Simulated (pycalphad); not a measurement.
All values are pycalphad results on the COST 507 light-alloy database (1999) (1 atm), not direct measurements. The data set is of 1999 and partly superseded. Phase fractions are per mole of atoms. Kinetics are ignored, which matters at the lower temperatures.

Give the equilibrium state of Cu-9.58Cr (at.%) at 600 K.

fcc, fraction 0.904, with <0.01 Cr at.%; bcc, fraction 0.096, with >99.99 Cr at.%.

Give the equilibrium state of Cu-9.58Cr (at.%) at 1500 K.


```
T = 1500.00 K, P = 101325 Pa, N = 1 mol of atoms
G = -82388 J/mol, H = 48448 J/mol, S = 87.22 J/(mol K)  (SER reference)
chemical potentials (J/mol): Cu -83865, Cr -68444
phase             fraction      x(Cu)      x(Cr)
LIQUID              0.9410     0.9609     0.0391
BCC_A2              0.0590   7.91e-08     1.0000
```

BCC_A2 is bcc.
